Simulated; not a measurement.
# Convergence series on Bi2Te3 (R-3m, 5 atoms in the cell)

```xyz
5
Lattice="2.2287 1.2868 10.8481 -2.2287 1.2868 10.8481 0.0000 -2.5735 10.8481" Properties=species:S:1:pos:R:3 pbc="T T T"
Bi     0.0000     0.0000    19.6298
Bi     0.0000     0.0000    12.9146
Te     0.0000     0.0000    25.4885
Te     0.0000     0.0000     7.0559
Te     0.0000     0.0000     0.0000
```

Computed with HSE06, default PAW files made with PBE (plane waves).

The starting cell comes from a database of computed structures (which also holds hypothetical and non-ambient phases and stackings), without a prior relaxation at this level. Its lattice was rescaled by a random factor within 2.5 % of one. Spin-orbit coupling is off. The program's pressure includes its estimate of the finite-basis (Pulay) stress. Another mesh or the band path of this cell gives a smaller gap, so this value is not converged in the mesh.

Held fixed: basis.ecutwfc = 420 eV; kpoints.mp_grid.shift = 0.5 0.5 0.5; hamiltonian.xc = hse06; hamiltonian.pseudopotentials = {kind: paw} (the program's default PAW files); scf.occupations.method = gaussian; scf.occupations.width = 0.02 eV.

ΔF is the free energy per atom less that of the last row (4 4 4).

```json
[
 {"kpoints.mp_grid.grid": "1 1 1", "ΔF (meV/atom)": "3332.8", "pressure (GPa)": "19.65", "largest force (eV/Å)": "0.948", "gap on the mesh (eV)": "1.754", "k-points": "1", "iterations": "24", "rough core time (s)": "40"},
 {"kpoints.mp_grid.grid": "2 2 2", "ΔF (meV/atom)": "178.5", "pressure (GPa)": "-0.56", "largest force (eV/Å)": "0.887", "gap on the mesh (eV)": "1.313", "k-points": "2", "iterations": "18", "rough core time (s)": "80"},
 {"kpoints.mp_grid.grid": "3 3 3", "ΔF (meV/atom)": "4.0", "pressure (GPa)": "-1.99", "largest force (eV/Å)": "0.523", "gap on the mesh (eV)": "1.156", "k-points": "6", "iterations": "21", "rough core time (s)": "200"},
 {"kpoints.mp_grid.grid": "4 4 4", "ΔF (meV/atom)": "0.00", "pressure (GPa)": "-2.02", "largest force (eV/Å)": "0.386", "gap on the mesh (eV)": "1.091", "k-points": "10", "iterations": "21", "rough core time (s)": "200"}
]
```

Largest force within 0.02 eV/Å of the last row: only the last setting itself: the one before it still differs by 0.14 eV/Å, so the series does not show convergence to this tolerance.

Pressure within 0.05 GPa of the last row: from kpoints.mp_grid.grid = 3 3 3 on; the one before it is off by 1.5 GPa. Only the last setting checks this, so the series should go further.

Gaps are taken between levels on the mesh.

Keys are those of the program.
